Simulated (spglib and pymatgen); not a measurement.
```
CELL_PARAMETERS angstrom
      5.67220     0.00000     0.00000
     -2.65699     9.16805     0.00000
     -2.53078    -3.66713     8.73546
ATOMIC_POSITIONS crystal
  K  0.39930 0.99190 0.31640
  K  0.60070 0.00810 0.68360
  K  0.37010 0.62240 0.63250
  K  0.62990 0.37760 0.36750
  K  0.60920 0.70170 0.04360
  K  0.39080 0.29830 0.95640
  K  0.87700 0.78620 0.45110
  K  0.12300 0.21380 0.54890
  Bi 0.85960 0.45860 0.77140
  Bi 0.14040 0.54140 0.22860
  Bi 0.10470 0.88320 0.87570
  Bi 0.89530 0.11680 0.12430
  O  0.23200 0.46000 0.80070
  O  0.76800 0.54000 0.19930
  O  0.65050 0.24910 0.58050
  O  0.34950 0.75090 0.41950
  O  0.12920 0.00650 0.73560
  O  0.87080 0.99350 0.26440
  O  0.74390 0.88530 0.89280
  O  0.25610 0.11470 0.10720
  O  0.11920 0.37150 0.33200
  O  0.88080 0.62850 0.66800
```

Compute the reciprocal basis b1, b2, b3 (a_i·b_j = 2π δ_ij).

rows in 1/Å:
```
1.1077  0.3210  0.4557
0.0000  0.6853  0.2877
0.0000  0.0000  0.7193
```

Zone volume 0.5460 Å⁻³.

How many irreducible k-points remain of a Γ-centred 7×4×4 mesh, with time reversal?

58 of 112.

The structure is the DFT-relaxed one (GGA, GGA+U or r2SCAN) of Materials Project entry mp-29542. Worked out with spglib and pymatgen to 0.01 Å.
